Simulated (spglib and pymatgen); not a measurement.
## Lu₂InNi₂ in P4/mbm

Space group P4/mbm (No. 127); a = b = 7.2360 Å, c = 3.4427 Å, α = β = γ = 90.00°

```tsv
atom	site	symmetry	x	y	z
Lu	4h	m.2m	0.3273	0.1727	0.5000
In	2a	4/m..	0.0000	0.0000	0.0000
Ni	4g	m.2m	0.1205	0.3795	0.0000
```

What layers does a cut along (100) meet, and what is the surface unit cell?

Surface mesh 3.443 Å × 7.236 Å, angle 90.0°, area 24.91 Å². The stacking repeats (up to a lateral shift) every 7.236 Å. Layers (atoms within 0.1 Å grouped), per mesh:

```csv
layer,height (Å),atoms,gap to next (Å)
1,0.00,Lu,0.38
2,0.38,Ni,0.87
3,1.25,In,0.87
4,2.12,Ni,0.38
5,2.50,Lu,1.12
6,3.62,Lu,0.38
7,4.00,Ni,0.87
8,4.87,In,0.87
9,5.74,Ni,0.38
10,6.12,Lu,1.12
```

The structure is the DFT-relaxed one (GGA, GGA+U or r2SCAN) of Materials Project entry mp-1079510. Worked out with spglib and pymatgen to 0.01 Å.
